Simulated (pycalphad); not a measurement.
## Effect of Ti content in W-Ti

CALPHAD calculation (pycalphad, COST 507 light-alloy database (1999)), 1 atm. No gas phase is included, though pure Ti would boil below 3294 °C. These are 1990s assessments: newer ones move some temperatures and phases. Amounts are mole fractions of atoms. Diffusion is slow at the low end, where real alloys seldom reach equilibrium.

| alloy | liquidus (°C) | first solid | solidus (°C) | phases at 1377 °C |
|---|---|---|---|---|
| W-2.496Ti (wt.%) | 3294 | BCC_A2 | 2930 | BCC_A2 1.00 |
| W-5.372Ti (wt.%) | 3187 | BCC_A2 | 2507 | BCC_A2 1.00 |
| W-8.723Ti (wt.%) | 3096 | BCC_A2 | 2264 | BCC_A2 1.00 |
| W-12.68Ti (wt.%) | 3011 | BCC_A2 | 2137 | BCC_A2 1.00 |
| W-23.19Ti (wt.%) | ___ | BCC_A2 | ___ | BCC_A2 1.00 |

**Question.** Complete the blanks.

**Answer.** 
- W-23.19Ti (wt.%), liquidus (°C): 2833
- W-23.19Ti (wt.%), solidus (°C): 2030

BCC_A2 is bcc.
